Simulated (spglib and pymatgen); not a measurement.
This cell was written in a non-standard basis with a shifted origin.

```yaml
crystal:
  lattice:
    - [-7.75237, -5.64179, -1.11127]
    - [3.94133, 4.88851, 4.91588]
    - [0.99265, 9.34815, 2.84518]
  atoms:
    - { symbol: Ho, position: [0.51459, 0.33522, 0.97431] }
    - { symbol: Ho, position: [0.05423, 0.37486, 0.47431] }
    - { symbol: Ho, position: [0.01459, 0.95940, 0.35013] }
    - { symbol: Ho, position: [0.55423, 0.99904, 0.85013] }
    - { symbol: O, position: [0.22405, 0.98001, 0.21981] }
    - { symbol: O, position: [0.66676, 0.10865, 0.35305] }
    - { symbol: O, position: [0.84477, 0.35425, 0.60463] }
    - { symbol: O, position: [0.34477, 0.23907, 0.71981] }
    - { symbol: O, position: [0.84477, 0.71591, 0.60463] }
    - { symbol: O, position: [0.72405, 0.09519, 0.10463] }
    - { symbol: O, position: [0.72405, 0.73353, 0.10463] }
    - { symbol: O, position: [0.90206, 0.84395, 0.85305] }
    - { symbol: O, position: [0.40206, 0.22561, 0.47139] }
    - { symbol: O, position: [0.16676, 0.49031, 0.97139] }
    - { symbol: O, position: [0.22405, 0.61835, 0.21981] }
    - { symbol: O, position: [0.34477, 0.60073, 0.71981] }
    - { symbol: Sc, position: [0.53441, 0.66713, 0.41222] }
    - { symbol: Sc, position: [0.53441, 0.16713, 0.41222] }
    - { symbol: Sc, position: [0.03441, 0.66713, 0.91222] }
    - { symbol: Sc, position: [0.03441, 0.16713, 0.91222] }
```

Question: What is the symmetry of this crystal? Give space group, standard cell and sites.

Answer: Orthorhombic, point group mmm, Pearson symbol oP20; the primitive cell holds 20 atoms. Sites, in one of the equivalent choices of origin:

Space group Pnma (No. 62); a = 5.7333 Å, b = 7.9748 Å, c = 5.4375 Å, α = β = γ = 90.00°

```csv
atom,site,symmetry,x,y,z
Ho,4c,.m.,0.4379,0.2500,0.4802
Sc,4b,-1,0.0000,0.0000,0.5000
O,8d,1,0.1924,0.0692,0.1896
O,4c,.m.,0.0592,0.2500,0.6323
```

Coordinates from mp-31121 of the Materials Project (computed, not measured). Analysis: spglib and pymatgen, 0.01 Å.
